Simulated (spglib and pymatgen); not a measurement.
**TaBi(P2O7)2 structure problem**

The cell below is in an arbitrary setting: basis, origin, orientation and order of atoms are not standard.

```
CELL_PARAMETERS angstrom
      4.00278    -4.18075    -6.34750
     -7.37815    -1.11631    -3.91747
    -10.38528    10.44316    -1.54779
ATOMIC_POSITIONS crystal
  Bi 0.90813 0.54520 0.26918
  Bi 0.40813 0.54520 0.76918
  O  0.45993 0.19030 0.34418
  O  0.61183 0.09860 0.25208
  O  0.11183 0.02600 0.75208
  O  0.73853 0.56160 0.85868
  O  0.23853 0.34980 0.35868
  O  0.90813 0.04520 0.26918
  O  0.70443 0.06440 0.78628
  O  0.95993 0.75010 0.84418
  O  0.40813 0.04520 0.76918
  O  0.71723 0.39370 0.18308
  O  0.07773 0.52880 0.67968
  O  0.09903 0.69670 0.35528
  O  0.57773 0.74060 0.17968
  O  0.65563 0.19450 0.54868
  O  0.85633 0.34030 0.69418
  O  0.80413 0.80210 0.03448
  O  0.40813 0.54520 0.26918
  O  0.59903 0.22150 0.85528
  O  0.35633 0.90010 0.19418
  O  0.16063 0.89590 0.98968
  O  0.21723 0.86890 0.68308
  O  0.15563 0.33690 0.04868
  O  0.90813 0.54520 0.76918
  O  0.30413 0.75770 0.53448
  O  0.20443 0.99180 0.28628
  O  0.66063 0.75350 0.48968
  O  0.51213 0.33270 0.00388
  O  0.01213 0.28830 0.50388
  P  0.43253 0.31650 0.38178
  P  0.17903 0.05820 0.66848
  P  0.63723 0.03220 0.86988
  P  0.93253 0.54870 0.88178
  P  0.67903 0.23360 0.16848
  P  0.13723 0.85680 0.36988
  P  0.38373 0.77390 0.15658
  P  0.88373 0.54170 0.65658
  Ta 0.90813 0.04520 0.76918
  Ta 0.40813 0.04520 0.26918
```

Find the space group, the conventional cell and the occupied Wyckoff positions.

Monoclinic, point group 2/m, Pearson symbol mP40; the primitive cell holds 40 atoms. Sites, in one of the equivalent choices of origin:

Space group P2₁/c (No. 14); a = 8.5902 Å, b = 8.4279 Å, c = 8.4416 Å, α = 90.00°, β = 91.28°, γ = 90.00°

| atom | site | symmetry | x | y | z |
|---|---|---|---|---|---|
| Ta | 2a | -1 | 0.0000 | 0.0000 | 0.0000 |
| Bi | 2d | -1 | 0.5000 | 0.0000 | 0.5000 |
| P | 4e | 1 | 0.0882 | 0.8839 | 0.3874 |
| P | 4e | 1 | 0.3716 | 0.4123 | 0.3993 |
| O | 4e | 1 | 0.0232 | 0.7201 | 0.4250 |
| O | 4e | 1 | 0.3952 | 0.2376 | 0.4139 |
| O | 4e | 1 | 0.3693 | 0.4778 | 0.2347 |
| O | 4e | 1 | 0.0320 | 0.9288 | 0.2205 |
| O | 4e | 1 | 0.7409 | 0.3941 | 0.0895 |
| O | 4e | 1 | 0.2208 | 0.4637 | 0.4829 |
| O | 2c | -1 | 0.0000 | 0.0000 | 0.5000 |
| O | 2b | -1 | 0.5000 | 0.5000 | 0.5000 |

Coordinates from mp-1218131 of the Materials Project (computed, not measured). Worked out with spglib and pymatgen to 0.01 Å.
